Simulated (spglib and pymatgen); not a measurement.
Ba2InIrO6 structure problem

```cif
data_Ba6In3Ir3O18
_chemical_formula_sum 'Ba6 In3 Ir3 O18'
_space_group_name_H-M_alt 'P-3m1'
_space_group_IT_number 164
_space_group_name_Hall '-P 3 2"'
_cell_length_a 5.93631
_cell_length_b 5.93631
_cell_length_c 14.83308
_cell_angle_alpha 90.000
_cell_angle_beta 90.000
_cell_angle_gamma 120.000
loop_
_atom_site_label
_atom_site_type_symbol
_atom_site_symmetry_multiplicity
_atom_site_Wyckoff_symbol
_atom_site_fract_x
_atom_site_fract_y
_atom_site_fract_z
_atom_site_occupancy
Ba1 Ba 2 d 0.33333 0.66667 0.41020 1
Ba2 Ba 2 d 0.33333 0.66667 0.09640 1
Ba3 Ba 2 c 0.00000 0.00000 0.24850 1
In1 In 2 d 0.66667 0.33333 0.34650 1
In2 In 1 a 0.00000 0.00000 0.00000 1
Ir1 Ir 1 b 0.00000 0.00000 0.50000 1
Ir2 Ir 2 d 0.66667 0.33333 0.15680 1
O1 O 6 i 0.34100 0.17050 0.08540 1
O2 O 6 i 0.31530 0.15765 0.42240 1
O3 O 6 i 0.51280 0.02560 0.24220 1
```

Which lines does a powder of this crystal give with Mo Kα radiation (λ = 0.71073 Å)?

Simulated powder pattern, Mo Kα, λ = 0.71073 Å (kinematic, ideal powder, no thermal factors, no anomalous dispersion; the 30 strongest lines at most, above 1 %, up to 2θ = 45°):

```tsv
2θ (°)	d (Å)	I/Imax (%)	hkl
8.39	4.858	16	(0 1 -1 1)+(1 0 -1 1)
11.45	3.564	10	(0 1 -1 3)+(1 0 -1 3)
13.57	3.008	68	(0 1 -1 4)+(1 0 -1 4)
13.75	2.968	100	(1 1 -2 0)
15.90	2.569	19	(1 0 -1 5)+(0 1 -1 5)
17.93	2.281	9.7	(2 0 -2 3)+(0 2 -2 3)
19.37	2.113	39	(2 0 -2 4)+(0 2 -2 4)
20.90	1.959	10	(0 1 -1 7)+(1 0 -1 7)
21.08	1.943	13	(0 2 -2 5)+(2 0 -2 5)
23.51	1.744	5.4	(1 0 -1 8)+(0 1 -1 8)
23.83	1.721	31	(1 2 -3 4)+(2 1 -3 4)
23.94	1.714	23	(3 0 -3 0)
25.11	1.635	8.4	(2 0 -2 7)+(0 2 -2 7)
25.26	1.625	12	(2 1 -3 5)+(1 2 -3 5)
26.17	1.569	5.8	(0 1 -1 9)+(1 0 -1 9)
27.34	1.504	5.8	(0 2 -2 8)+(2 0 -2 8)
27.71	1.484	21	(2 2 -4 0)+(0 3 -3 5)
28.73	1.432	9.3	(1 2 -3 7)+(2 1 -3 7)
29.68	1.387	6.2	(2 0 -2 9)+(0 2 -2 9)
30.72	1.341	5.2	(2 1 -3 8)+(1 2 -3 8)
30.97	1.331	15	(3 1 -4 4)+(1 3 -4 4)
32.11	1.285	5.3	(1 3 -4 5)+(3 1 -4 5)
32.85	1.257	5.5	(1 2 -3 9)+(2 1 -3 9)
34.03	1.214	6.9	(0 4 -4 4)+(4 0 -4 4)
36.29	1.141	8.3	(1 1 -2 12)
36.86	1.124	8.3	(2 3 -5 4)+(3 2 -5 4)
36.93	1.122	13	(4 1 -5 0)
41.52	1.003	5.3	(0 3 -3 12)+(3 0 -3 12)
43.94	0.950	6.0	(2 2 -4 12)+(0 3 -3 13)
44.43	0.940	5.5	(4 2 -6 4)+(2 4 -6 4)
```

The structure is the DFT-relaxed one (GGA, GGA+U or r2SCAN) of Materials Project entry mp-638553. (spglib and pymatgen; tolerance 0.01 Å.)
